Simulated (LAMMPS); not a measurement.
Molecular dynamics of a free Marks decahedron of Cu, 695 atoms, heated at 2e+12 K/s.

All values are model results, not measurements: classical MD, pair style eam/alloy, file Cu_zhou.eam.alloy, run in LAMMPS.

```tsv
T (K)	potential energy (eV/atom)
407.4	-3.1906
448.1	-3.1849
488.9	-3.1786
529.6	-3.1729
570.4	-3.1664
611.1	-3.1603
651.8	-3.1533
692.6	-3.1467
733.3	-3.1398
774.1	-3.1315
814.8	-3.1228
855.5	-3.1145
896.3	-3.1063
937.0	-3.0873
977.8	-3.0419
1018	-3.0251
1059	-3.0167
```

Task: Read off the melting temperature on heating, the largest step of potential energy beyond the harmonic rise.

Result: Melting shows as the steepest step of the energy. melting temperature on heating: about 960 K (steps of 41 K); largest step of potential energy beyond the harmonic rise: 0.040 eV/atom.
